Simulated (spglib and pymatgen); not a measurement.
Simulated powder pattern, Co Kα, λ = 1.79026 Å (kinematic, ideal powder, no thermal factors, no anomalous dispersion; the 14 strongest lines at most, above 1 %, up to 2θ = 90°):

| 2θ (°) | I/Imax (%) |
|---|---|
| 22.73 | 13 |
| 25.52 | 31 |
| 28.77 | 100 |
| 39.38 | 41 |
| 42.84 | 20 |
| 45.95 | 7.0 |
| 49.04 | 18 |
| 52.42 | 18 |
| 59.59 | 14 |
| 65.01 | 29 |
| 68.98 | 8.4 |
| 69.94 | 17 |
| 76.14 | 13 |
| 78.48 | 11 |

### Question
Pick the candidate that matches the pattern.
(A) LiPtF6, R-3, hexagonal axes (No. 148), a = b = 4.9200 Å, c = 13.4981 Å, α = β = 90.00°, γ = 120.00°
(B) AgPtF6, P-1 (No. 2), a = 4.9909 Å, b = 5.0220 Å, c = 10.1999 Å, α = 76.89°, β = 77.26°, γ = 60.85°
(C) SrNiF6, R-3m, hexagonal axes (No. 166), a = b = 7.1043 Å, c = 6.6110 Å, α = β = 90.00°, γ = 120.00°
(D) NiPtF6, R-3, hexagonal axes (No. 148), a = b = 4.9021 Å, c = 13.6251 Å, α = β = 90.00°, γ = 120.00°

### Answer
D, NiPtF6, R-3, hexagonal axes (No. 148), a = b = 4.9021 Å, c = 13.6251 Å, α = β = 90.00°, γ = 120.00°

Other candidates: SrNiF6, DFT-relaxed, Materials Project mp-555718; AgPtF6, DFT-relaxed, Materials Project mp-1214922; LiPtF6, DFT-relaxed, Materials Project mp-1095099.

Coordinates from mp-558838 of the Materials Project (computed, not measured). (spglib and pymatgen; tolerance 0.01 Å.)
